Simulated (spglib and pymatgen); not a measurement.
Space group I4/mmm (No. 139); a = b = 4.096 Å, c = 18.222 Å, α = β = γ = 90.00°

```csv
atom,site,symmetry,x,y,z
Sr,4e,4mm,0.0000,0.0000,0.3283
Fe,4c,mmm.,0.0000,0.5000,0.0000
S,4e,4mm,0.0000,0.0000,0.0946
O,2b,4/mmm,0.0000,0.0000,0.5000
F,4d,-4m2,0.0000,0.5000,0.2500
```

The cell is strained by +3 % along [010]; perpendicular directions and fractional coordinates are kept.

Task: Give the symmetry of the changed crystal and its independent sites.

Result: Orthorhombic, point group mmm (order 8, from 16), Pearson symbol oI18. (No energy is implied.) Sites in one of the equivalent settings:

Space group Immm (No. 71); a = 4.096 Å, b = 4.219 Å, c = 18.222 Å, α = β = γ = 90.00°

```csv
atom,site,symmetry,x,y,z
Sr,4i,mm2,0.0000,0.0000,0.3283
Fe,2d,mmm,0.0000,0.5000,0.0000
Fe,2b,mmm,0.5000,0.0000,0.0000
S,4i,mm2,0.0000,0.0000,0.0946
O,2c,mmm,0.0000,0.0000,0.5000
F,4j,mm2,0.0000,0.5000,0.2500
```

The structure is the DFT-relaxed one (GGA, GGA+U or r2SCAN) of Materials Project entry mp-549237. Analysis: spglib and pymatgen, 0.01 Å.
